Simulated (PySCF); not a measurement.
Gas-phase reaction: 2 InH + NH + 3 F2 ⇌ 2 InF3 + NH3

Method: PySCF energies plus ideal-gas RRHO corrections (1 bar). † marks an energy on the PBE0/def2-TZVP geometry and frequencies. MP2 and CCSD(T) freeze the core. Open shells (unrestricted): NH (multiplicity 3); the rest are closed-shell singlets. In: scalar-relativistic def2 core potential, no spin-orbit coupling. InH: computed as isolated molecules; such fragments, hydroxides, amides, oligomers or adducts are transient or little studied in the gas. MP2 isn't extrapolated to the basis-set limit; its ΔH°(298 K) is -2352.1 kJ in def2-SVP and -2368.4 kJ in def2-TZVPP. CCSD(T) isn't extrapolated to the basis-set limit; its ΔH°(298 K) is -2166.4 kJ in def2-SVP and -2231.1 kJ in def2-TZVPP. The harmonic model lacks anharmonicity and excited electronic states, which grow with temperature; levels with a mode under 35 cm⁻¹ are left out.

| level | ΔE electronic, kJ | ΔH°(298 K), kJ | ΔS°(298 K), J/K | ΔG°(1800 K), kJ |
|---|---|---|---|---|
| CCSD(T)/def2-SVP† | -2218 | -2166 | -390 | -1473 |
| MP2/def2-SVP† | -2403 | -2352 | -390 | -1659 |
| MP2/def2-TZVPP† | -2420 | -2368 | -390 | -1675 |
| PBE/def2-TZVP† | -2225 | -2174 | -390 | -1480 |
| PBE0/def2-QZVP† | -2307 | -2256 | -390 | -1563 |
| PBE0/def2-SVP† | -2196 | -2144 | -390 | -1451 |
| ωB97M-V/def2-TZVP† | -2311 | -2260 | -390 | -1567 |
ΔH° is lowest at MP2/def2-TZVPP† and highest at PBE0/def2-SVP†. No reference value is set beside these.
